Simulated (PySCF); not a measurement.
Gas-phase reaction: CH₃NH₂ + 4 CN = 5 HNC

Energies from PySCF, thermal terms from the rigid-rotor harmonic-oscillator model, ideal gas at 1 bar. † marks an energy on the PBE0/def2-TZVP geometry and frequencies; other levels use their own. 6-31G* has spherical d functions here. Open shells (unrestricted): CN (multiplicity 2); the rest are closed-shell singlets. B3LYP is the form with VWN-RPA correlation. The harmonic model lacks anharmonicity and excited electronic states, which grow with temperature; levels with a mode under 35 cm⁻¹ are left out. Internal rotation in CH₃NH₂ is treated as a harmonic vibration of one conformer, which makes the entropy rough.

```csv
level,"ΔE electronic, kJ","ΔH°(298 K), kJ","ΔS°(298 K), J/K","ΔG°(800 K), kJ"
B3LYP/6-31G*,-737,-748,-22,-740
PBE/def2-SVP,-741,-748,-30,-732
PBE0/def2-QZVP†,-798,-808,-25,-797
PBE0/def2-SVP†,-807,-817,-25,-806
PBE0/def2-TZVP,-796,-806,-25,-795
r2SCAN/def2-TZVP†,-737,-748,-25,-737
```
ΔH° is lowest at PBE0/def2-SVP† and highest at r2SCAN/def2-TZVP†. No reference value is set beside these.
